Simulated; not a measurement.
Input (RPA@PBE/cc-pVQZ):

Input for the program:
```yaml
crystal:
  periodic: [false, false, false]
  atoms:
    - {symbol: C, position_ang: [1.77266107, -0.37781212, -0.49450895]}
    - {symbol: C, position_ang: [0.75415030, 0.13518868, 0.14209872]}
    - {symbol: C, position_ang: [-0.63467885, 0.52320556, -0.14689305]}
    - {symbol: O, position_ang: [-1.59865302, -0.16560758, 0.63956197]}
    - {symbol: H, position_ang: [1.70582914, -0.64171866, -1.55330630]}
    - {symbol: H, position_ang: [2.72839307, -0.56327827, -0.01555826]}
    - {symbol: H, position_ang: [-0.82259592, 0.36711080, -1.22491929]}
    - {symbol: H, position_ang: [-0.78728566, 1.58516023, 0.05564792]}
    - {symbol: H, position_ang: [-1.38791152, -1.10590630, 0.61745988]}
basis:
  gaussian:
    orbitals: cc-pVQZ
hamiltonian:
  xc: pbe
magnetization: {spin_polarized: true, initial_magnetization: 1}
correlation: {method: rpa, electrons: outside_noble_gas}
```

Output:

```
Functional definition: PBE
integrals: 1.90 GiB planned
2175 factors; integrals over basis functions are off by at most 1.0e-3 eV
mean field: 3.18 GiB planned
mean field evaluation 1: about -5221.5984 eV, gradient 5.0e1 eV
mean field evaluation 2: about -5221.5970 eV, gradient 5.0e1 eV
mean field evaluation 4: about -5231.7690 eV, gradient 1.3e1 eV
mean field evaluation 8: about -5232.3549 eV, gradient 1.2e-1 eV
mean field evaluation 16: about -5232.3549 eV, gradient 1.9e-4 eV
mean field -5232.35491864 eV, -192.2854966423 hartree, gradient 7.3e-6 eV, S^2 0.756880; 1 other end points of the search recorded, 0 dependent functions left out
4 core orbitals not correlated
reference -5206.08547940 eV, -191.3201125566 hartree; 12, 11 occupied and 354, 355 virtual orbitals, 2175 factors
Total energy: -5239.93841113 eV, -192.5641848510 hartree
```

It need not be the lowest isomer of its formula.
